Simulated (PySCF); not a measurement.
Gas-phase reaction: 2 trisilylamine ⇌ 2 N + 3 Si2H6

Computed with PySCF and rigid-rotor harmonic-oscillator thermochemistry at 1 bar. † marks an energy on the PBE0/def2-TZVP geometry and frequencies; other levels use their own. MP2 and CCSD(T) freeze the core. Open shells (unrestricted): N (multiplicity 4); the rest are closed-shell singlets. B3LYP is the form with VWN-RPA correlation. MP2 isn't extrapolated to the basis-set limit. CCSD(T) isn't extrapolated to the basis-set limit.

| level | ΔH°(298 K), kJ |
|---|---|
| B3LYP/def2-TZVP† | 1280 |
| CCSD(T)/def2-SVP† | 1152 |
| MP2/def2-TZVPP† | [?] |
| PBE/def2-SVP | [?] |
| PBE/def2-TZVP† | 1309 |
| PBE0/def2-TZVP | [?] |

### Question
Complete the blanks.

### Answer

- MP2/def2-TZVPP†, ΔH°(298 K), kJ: 1357
- PBE/def2-SVP, ΔH°(298 K), kJ: 1279
- PBE0/def2-TZVP, ΔH°(298 K), kJ: 1277
